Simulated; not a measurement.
DFT, PBE, plane waves, the program's default PAW files: IrOsRu, long cell, atoms displaced (from the phase in space group 156, mp-1223662) (Ru5Os5Ir5), 15 atoms. Basis and mesh were picked for this test and aren't claimed converged.

```
Property                                                    Value
------------------------------  ---------------------------------
cell                            2.73, 2.73, 33.37 Å; 90, 90, 120°
distance to the nearest atom                       2.62 to 2.72 Å
task                                                 single point
k mesh                                                      8×8×1
hamiltonian.xc                                                pbe
kind of files                                                 paw
scf.occupations.method                                   gaussian
scf.occupations.width                                      0.2 eV
scf.initial_density.chi_scale                                 0.1
output.forces                                                true
binding of workers (--pin)                                    off
k-point pools (--kpoint-pools)                                  1
memory maximum (--max-ram)                                   8GiB
accuracy                                         medium (default)
basis.precision                                    auto (default)
basis.xc_grid                                         2 (default)
scf.eigensolver.kind                               auto (default)
scf.convergence.dr2_threshold               2.14935e-07 (default)
scf.lower_state_search                            light (default)
k-points after symmetry                                        34
bands at the start                                            147
electrons                                                     245
plane waves at Γ                                             4233
cutoff (eV)                                                   420
FFT grid                                                20×20×225
symmetry operations                                             1
```

One run each.

All on 4 threads. Base settings, kept where nothing else is said: scf.mixing.algorithm = auto (default), scf.mixing.preconditioner = auto (default), scf.algorithm = auto (default) (scf.mixing.beta, scf.mixing.ndim, scf.mixing.q_tf not set). The settings tried:…
- scf.mixing.ndim = 4
- scf.mixing.algorithm = anderson
- scf.mixing.algorithm = msr1
- scf.mixing.algorithm = broyden, scf.mixing.beta = 0.1
- scf.mixing.preconditioner = kerker_dos
- scf.mixing.algorithm = broyden, scf.mixing.preconditioner = kerker
- scf.mixing.algorithm = broyden, scf.mixing.preconditioner = kerker, scf.mixing.q_tf = 1.5 1/Å
- scf.mixing.algorithm = broyden, scf.mixing.beta = 0.3
- scf.mixing.preconditioner = none
- scf.mixing.algorithm = anderson, scf.mixing.ndim = 16
- scf.mixing.algorithm = broyden, scf.mixing.preconditioner = kerker, scf.mixing.q_tf = 0.5 1/Å
- scf.mixing.preconditioner = kerker
- scf.mixing.algorithm = broyden, scf.mixing.beta = 0.7
- scf.mixing.algorithm = broyden
- scf.mixing.preconditioner = ldos
- scf.mixing.algorithm = broyden, scf.mixing.preconditioner = none
- scf.algorithm = direct_min
- scf.mixing.algorithm = anderson, scf.mixing.ndim = 4
- scf.mixing.preconditioner = local_kerker
- scf.mixing.ndim = 16
- scf.mixing.algorithm = broyden, scf.mixing.beta = 1
- scf.mixing.algorithm = anderson, scf.mixing.ndim = 1
- the base settings

Predict which of these converge in the fewest SCF iterations (all cycles of the run, searches included).

Fewest SCF iterations (all cycles of the run, searches included), with those close behind: the base settings (9); scf.mixing.ndim = 4 (9); scf.mixing.ndim = 16 (9); scf.mixing.preconditioner = ldos (10); scf.mixing.algorithm = broyden (12); scf.mixing.algorithm = broyden, scf.mixing.preconditioner = kerker (12). Most among those that reach the base run's result: scf.mixing.preconditioner = none (50); scf.mixing.algorithm = broyden, scf.mixing.preconditioner = kerker, scf.mixing.q_tf = 0.5 1/Å (49). No count from: scf.mixing.algorithm = broyden, scf.mixing.preconditioner = none (unfinished when stopped at the time that we allowed, after 35 SCF iterations (all cycles of the run, searches included)); scf.algorithm = direct_min (unfinished when stopped at the time that we allowed, after 9 SCF iterations (all cycles of the run, searches included)). All the others converged.

| setting | SCF iterations (all cycles of the run, searches included) | applications of H to a band | end |
|---|---|---|---|
| the base settings | 9 | 91165 | converged |
| scf.mixing.ndim = 4 | 9 | 79652 | converged |
| scf.mixing.ndim = 16 | 9 | 91165 | converged |
| scf.mixing.preconditioner = ldos | 10 | 102521 | converged |
| scf.mixing.algorithm = broyden | 12 | 98756 | converged |
| scf.mixing.algorithm = broyden, scf.mixing.preconditioner = kerker | 12 | 98756 | converged |
| scf.mixing.algorithm = msr1 | 13 | 101737 | converged |
| scf.mixing.algorithm = anderson | 13 | 98196 | converged |
| scf.mixing.preconditioner = kerker | 13 | 101737 | converged |
| scf.mixing.algorithm = broyden, scf.mixing.beta = 0.3 | 13 | 119260 | converged |
| scf.mixing.algorithm = broyden, scf.mixing.beta = 0.7 | 13 | 98109 | converged |
| scf.mixing.algorithm = broyden, scf.mixing.beta = 1 | 13 | 100945 | converged |
| scf.mixing.algorithm = anderson, scf.mixing.ndim = 4 | 13 | 104285 | converged |
| scf.mixing.algorithm = anderson, scf.mixing.ndim = 16 | 13 | 112237 | converged |
| scf.mixing.preconditioner = kerker_dos | 14 | 111133 | converged |
| scf.mixing.algorithm = broyden, scf.mixing.preconditioner = kerker, scf.mixing.q_tf = 1.5 1/Å | 15 | 106052 | converged |
| scf.mixing.algorithm = broyden, scf.mixing.beta = 0.1 | 19 | 163260 | converged |
| scf.mixing.preconditioner = local_kerker | 26 | 159041 | converged |
| scf.mixing.algorithm = anderson, scf.mixing.ndim = 1 | 33 | 219068 | converged |
| scf.mixing.algorithm = broyden, scf.mixing.preconditioner = kerker, scf.mixing.q_tf = 0.5 1/Å | 49 | 285436 | converged |
| scf.mixing.preconditioner = none | 50 | 301312 | converged |

Keys are those of the program.
